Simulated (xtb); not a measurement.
Input for xtb: GFN2-xTB on CH2InNO (SMILES O=C=[N][InH2]), a point of a torsion scan.

```
$ xtb mol.xyz --gfn 2 --opt vtight --chrg 0 --uhf 0 --input xcontrol
6

O      2.82011365     0.59368339     0.11387066
C      1.78795173    -0.03281119     0.00492079
N      0.71507422    -0.67901049    -0.09062043
In    -1.10589699    -0.08533676    -0.30435586
H     -1.80146161     0.14870025    -2.01666261
H     -2.34930488     0.14887891     0.95554308
$constrain
  force constant=1.0
  dihedral: 2,3,4,5,90.0
$end
```

Program output:

```
[...]
           -------------------------------------------------
          |                Calculation Setup                |
           -------------------------------------------------



           -------------------------------------------------
          |                 G F N 2 - x T B                 |
           -------------------------------------------------

        Reference                      10.1021/acs.jctc.8b01176
      * Hamiltonian:
        H0-scaling (s, p, d)           1.850000    2.230000    2.230000
        zeta-weighting                 0.500000
      * Dispersion:
        s8                             2.700000
        a1                             0.520000
        a2                             5.000000
        s9                             5.000000
      * Repulsion:
        kExp                           1.500000    1.000000
        rExp                           1.000000
      * Coulomb:
        alpha                          2.000000
        third order                    shell-resolved
        anisotropic                    true
        a3                             3.000000
        a5                             4.000000
        cn-shift                       1.200000
        cn-exp                         4.000000
        max-rad                        5.000000


          ...................................................
          :                      SETUP                      :
          :.................................................:
          :  # basis functions                  24          :
          :  # atomic orbitals                  23          :
          :  # shells                           11          :
          :  # electrons                        20          :
          :  max. iterations                   250          :
          :  Hamiltonian                  GFN2-xTB          :
          :  restarted?                      false          :
          :  GBSA solvation                  false          :
          :  PC potential                    false          :
          :  electronic temp.          300.0000000     K    :
          :  accuracy                    1.0000000          :
          :  -> integral cutoff          0.2500000E+02      :
          :  -> integral neglect         0.1000000E-07      :
          :  -> SCF convergence          0.1000000E-05 Eh   :
          :  -> wf. convergence          0.1000000E-03 e    :
          :  Broyden damping             0.4000000          :
          :  net charge                          0          :
          :  unpaired electrons                  0          :
          ...................................................

 iter      E             dE          RMSdq      gap      omega  full diag
   1    -11.3487940 -0.113488E+02  0.257E+01    2.20       0.0  T
   2    -11.4081471 -0.593531E-01  0.143E+01    3.67       1.0  T
   3    -11.4032666  0.488054E-02  0.856E+00    3.54       1.0  T
   4    -11.4254674 -0.222008E-01  0.129E+00    3.51       1.0  T
   5    -11.4263676 -0.900170E-03  0.999E-01    3.54       1.0  T
   6    -11.4267011 -0.333455E-03  0.444E-01    3.56       1.0  T
   7    -11.4268442 -0.143115E-03  0.658E-02    3.56       1.0  T
   8    -11.4268454 -0.126849E-05  0.359E-02    3.56       1.1  T
   9    -11.4268455 -0.944231E-07  0.338E-03    3.56      12.1  T
  10    -11.4268456 -0.312111E-07  0.798E-04    3.56      51.2  T
  11    -11.4268456 -0.705995E-09  0.329E-04    3.56     123.9  T

   *** convergence criteria satisfied after 11 iterations ***

         #    Occupation            Energy/Eh            Energy/eV
      -------------------------------------------------------------
         1        2.0000           -0.7415274             -20.1780
       ...           ...                  ...                  ...
         4        2.0000           -0.5792559             -15.7624
         5        2.0000           -0.5719535             -15.5636
         6        2.0000           -0.5648306             -15.3698
         7        2.0000           -0.4891701             -13.3110
         8        2.0000           -0.4511650             -12.2768
         9        2.0000           -0.4492321             -12.2242
        10        2.0000           -0.4309530             -11.7268 (HOMO)
        11                         -0.2999724              -8.1627 (LUMO)
        12                         -0.2287443              -6.2244
        13                         -0.2206952              -6.0054
        14                         -0.1950380              -5.3073
        15                         -0.0948252              -2.5803
       ...                                ...                  ...
        23                          0.9468166              25.7642
      -------------------------------------------------------------
                  HL-Gap            0.1309806 Eh            3.5642 eV
             Fermi-level           -0.3654627 Eh           -9.9447 eV

 SCC (total)  
[...]
     -0.1049937              -2.8570
       ...                                ...                  ...
        23                          1.2646685              34.4134
      -------------------------------------------------------------
                  HL-Gap            0.1414363 Eh            3.8487 eV
             Fermi-level           -0.3611719 Eh           -9.8280 eV

 SCC (total)                   0 d,  0 h,  0 min,  0.002 sec
 SCC setup                      ...        0 min,  0.000 sec (  1.837%)
 Dispersion                     ...        0 min,  0.000 sec (  0.547%)
 classical contributions        ...        0 min,  0.000 sec (  0.230%)
 integral evaluation            ...        0 min,  0.000 sec ( 21.184%)
 iterations                     ...        0 min,  0.001 sec ( 37.588%)
 molecular gradient             ...        0 min,  0.001 sec ( 36.018%)
 printout                       ...        0 min,  0.000 sec (  2.362%)

         :::::::::::::::::::::::::::::::::::::::::::::::::::::
         ::                     SUMMARY                     ::
         :::::::::::::::::::::::::::::::::::::::::::::::::::::
         :: total energy             -11.350457244186 Eh    ::
         :: gradient norm              0.038762125744 Eh/a0 ::
         :: HOMO-LUMO gap              3.848678464960 eV    ::
         ::.................................................::
         :: SCC energy               -11.485830748637 Eh    ::
         :: -> isotropic ES            0.039134815663 Eh    ::
         :: -> anisotropic ES          0.006331615539 Eh    ::
         :: -> anisotropic XC          0.003672859577 Eh    ::
         :: -> dispersion             -0.002823623956 Eh    ::
         :: repulsion energy           0.135023998877 Eh    ::
         :: add. restraining           0.000349505574 Eh    ::
         :: total charge              -0.000000000000 e     ::
         :::::::::::::::::::::::::::::::::::::::::::::::::::::

           -------------------------------------------------
          |                Property Printout                |
           -------------------------------------------------

    * Orbital Energies and Occupations

         #    Occupation            Energy/Eh            Energy/eV
      -------------------------------------------------------------
         1        2.0000           -0.7361688             -20.0322
         2        2.0000           -0.6655409             -18.1103
         3        2.0000           -0.6022093             -16.3869
         4        2.0000           -0.5736912             -15.6109
         5        2.0000           -0.5695125             -15.4972
         6        2.0000           -0.5635922             -15.3361
         7        2.0000           -0.4815878             -13.1047
         8        2.0000           -0.4490535             -12.2194
         9        2.0000           -0.4369887             -11.8911
        10        2.0000           -0.4318901             -11.7523 (HOMO)
        11                         -0.2904538              -7.9036 (LUMO)
        12                         -0.2075314              -5.6472
        13                         -0.1815873              -4.9412
        14                         -0.1724809              -4.6934
        15                         -0.1049937              -2.8570
        16                         -0.0907035              -2.4682
        17                         -0.0535331              -1.4567
        18                         -0.0262686              -0.7148
        19                          0.1049937               2.8570
        20                          0.3068523               8.3499
        21                          0.5959035              16.2154
       ...                                ...                  ...
        23                          1.2646685              34.4134
      -------------------------------------------------------------
                  HL-Gap            0.1414363 Eh            3.8487 eV
             Fermi-level           -0.3611719 Eh           -9.8280 eV

     #   Z          covCN         q      C6AA      α(0)
     1   8 O        0.856    -0.290    19.605     5.936
     2   6 C        1.861     0.328    23.824     7.884
     3   7 N        1.713    -0.285    28.137     7.845
     4  49 In       2.705     0.276   270.979    31.100
     5   1 H        0.904    -0.023     3.498     2.926
     6   1 H        0.904    -0.005     3.159     2.781

 Mol. C6AA /au·bohr⁶  :       1189.094595
 Mol. C8AA /au·bohr⁸  :      79763.393773
 Mol. α(0) /au        :         58.471921


Wiberg/Mayer (AO) data.
largest (>0.10) Wiberg bond orders for each atom

 ---------------------------------------------------------------------------
     #   Z sym  total        # sym  WBO       # sym  WBO       # sym  WBO
 ---------------------------------------------------------------------------
     1   8 O    2.319 --     2 C    1.879     3 N    0.364
     2   6 C    3.943 --     3 N    1.969     1 O    1.879
     3   7 N    3.373 --     2 C    1.969     4 In   0.866     1 O    0.364
     4  49 In   2.421 --     3 N    0.866     6 H    0.713     5 H    0.708
     5   1 H    0.999 --     4 In   0.708     6 H    0.185
     6   1 H    1.000 --     4 In   0.713     5 H    0.185
 ---------------------------------------------------------------------------

Topologies differ in total number of bonds
Writing topology from bond orders to xtbtopo.mol

molecular dipole:
                 x           y           z       tot (Debye)
 q only:       -1.384       0.006      -0.209
   full:       -1.416       0.014      -0.122       3.613
molecular quadrupole (traceless):
                xx          xy          yy          xz          yz          zz
 q only:       -3.301      -0.849       1.542      -0.754      -0.288       1.759
  q+dip:       -3.348      -0.587       1.074      -1.206      -0.447       2.273
   full:       -6.025       0.523       5.308      -0.822       0.439       0.717

           -------------------------------------------------
          |                Geometry Summary                 |
           -------------------------------------------------

      molecular mass/u    :      158.8508122
   center of mass at/Å    :       -0.4430945      -0.0965025      -0.3057405
  moments of inertia/u·Å² :        0.1125120E+02   0.3360532E+03   0.3385946E+03
rotational constants/cm⁻¹ :        0.1498296E+01   0.5016359E-01   0.4978706E-01

 * 5 selected distances

     #   Z          #   Z                                           value/Å
     1   8 O        2   6 C                                       1.1607403 (min)
     2   6 C        3   7 N                                       1.1988200
     3   7 N        4  49 In                                      2.0317381 (max)
     4  49 In       5   1 H                                       1.7092259
     4  49 In       6   1 H                                       1.7086936

 * 4 distinct bonds (by element types)

   Z      Z             #   av. dist./Å        max./Å        min./Å
   6 C    7 N           1     1.1988200     1.1988200     1.1988200
   6 C    8 O           1     1.1607403     1.1607403     1.1607403
   1 H   49 In          2     1.7089598     1.7092259     1.7086936
   7 N   49 In          1     2.0317381     2.0317381     2.0317381


optimized geometry written to: xtbopt.xyz


           -------------------------------------------------
          | TOTAL ENERGY              -11.350457244186 Eh   |
          | GRADIENT NORM               0.038762125744 Eh/α |
          | HOMO-LUMO GAP               3.848678464960 eV   |
           -------------------------------------------------

------------------------------------------------------------------------
------------------------------------------------------------------------
 total:
 SCF:
Note: The following floating-point exceptions are signalling: IEEE_UNDERFLOW_FLAG IEEE_DENORMAL
normal termination of xtb
 ANC optimizer:
```

The run did not converge; its last values are not results.

Warnings raised: the energy holds the restraint's term.

Cost: roughly 0.5 core-seconds.
